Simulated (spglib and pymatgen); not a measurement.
Pr2EuSe4 in I-42d

Space group I-42d (No. 122); a = b = 9.0424 Å, c = 9.0324 Å, α = β = γ = 90.00°

| atom | site | symmetry | x | y | z |
|---|---|---|---|---|---|
| Pr | 8d | .2. | 0.3730 | 0.2500 | 0.1250 |
| Eu | 4a | -4.. | 0.0000 | 0.0000 | 0.0000 |
| Se | 16e | 1 | 0.0749 | 0.1751 | 0.3047 |

Problem. List all atoms of the conventional cell.

Solution. 28 atoms, in fractional coordinates:

| atom | x | y | z |
|---|---|---|---|
| Pr | 0.1270 | 0.2500 | 0.6250 |
| Pr | 0.2500 | 0.6270 | 0.8750 |
| Pr | 0.2500 | 0.8730 | 0.3750 |
| Pr | 0.3730 | 0.2500 | 0.1250 |
| Pr | 0.6270 | 0.7500 | 0.1250 |
| Pr | 0.7500 | 0.1270 | 0.3750 |
| Pr | 0.7500 | 0.3730 | 0.8750 |
| Pr | 0.8730 | 0.7500 | 0.6250 |
| Eu | 0.0000 | 0.0000 | 0.0000 |
| Eu | 0.0000 | 0.5000 | 0.2500 |
| Eu | 0.5000 | 0.0000 | 0.7500 |
| Eu | 0.5000 | 0.5000 | 0.5000 |
| Se | 0.0749 | 0.1751 | 0.3047 |
| Se | 0.0749 | 0.3249 | 0.9453 |
| Se | 0.1751 | 0.5749 | 0.5547 |
| Se | 0.1751 | 0.9251 | 0.6953 |
| Se | 0.3249 | 0.5749 | 0.1953 |
| Se | 0.3249 | 0.9251 | 0.0547 |
| Se | 0.4251 | 0.1751 | 0.4453 |
| Se | 0.4251 | 0.3249 | 0.8047 |
| Se | 0.5749 | 0.6751 | 0.8047 |
| Se | 0.5749 | 0.8249 | 0.4453 |
| Se | 0.6751 | 0.0749 | 0.0547 |
| Se | 0.6751 | 0.4251 | 0.1953 |
| Se | 0.8249 | 0.0749 | 0.6953 |
| Se | 0.8249 | 0.4251 | 0.5547 |
| Se | 0.9251 | 0.6751 | 0.9453 |
| Se | 0.9251 | 0.8249 | 0.3047 |

Structure: Materials Project mp-1173369, relaxed with DFT. Worked out with spglib and pymatgen to 0.01 Å.
